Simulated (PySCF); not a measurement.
Gas-phase reaction: 2 TaCl4NH2 + 2 Cl ⇌ 2 TaCl5 + H2 + N2H2

Energies from PySCF, thermal terms from the rigid-rotor harmonic-oscillator model, ideal gas at 1 bar. † marks an energy on the PBE0/def2-TZVP geometry and frequencies; other levels use their own. MP2 freezes the core. Open shells (unrestricted): Cl (multiplicity 2, electronic degeneracy 6); the rest are closed-shell singlets. Spin-orbit splitting is ignored; it lowers the true energy and changes the entropy of Cl. B3LYP is the form with VWN-RPA correlation. Ta: scalar-relativistic def2 core potential, no spin-orbit coupling. TaCl4NH2: computed as isolated molecules; such fragments, hydroxides, amides, oligomers or adducts are transient or little studied in the gas. MP2 isn't extrapolated to the basis-set limit; its ΔH°(298 K) is -142.7 kJ in def2-SVP and -171.2 kJ in def2-TZVPP. The harmonic model lacks anharmonicity and excited electronic states, which grow with temperature; levels with a mode under 35 cm⁻¹ are left out. Soft modes under 120 cm⁻¹ make the harmonic entropy rough for TaCl4NH2, TaCl5.

```tsv
level	ΔE electronic, kJ	ΔH°(298 K), kJ	ΔS°(298 K), J/K	ΔG°(1600 K), kJ
B3LYP/def2-TZVP†	-139	-163	2	-151
BLYP/def2-TZVP†	-170	-193	2	-181
HF/def2-TZVP†	22	-2	2	11
M06-2X/def2-TZVP†	-128	-151	2	-139
MP2/def2-TZVPP†	-148	-171	2	-159
PBE/def2-SVP	-188	-210	-2	-191
PBE/def2-TZVP†	-187	-211	2	-198
PBE0/def2-QZVP†	-140	-164	2	-151
LDA/def2-TZVP†	-210	-234	2	-222
ωB97M-V/def2-TZVP†	-146	-170	2	-157
ωB97X-V/def2-TZVP†	-137	-161	2	-149
```
ΔH° is lowest at LDA/def2-TZVP† and highest at HF/def2-TZVP†. No reference value is set beside these.
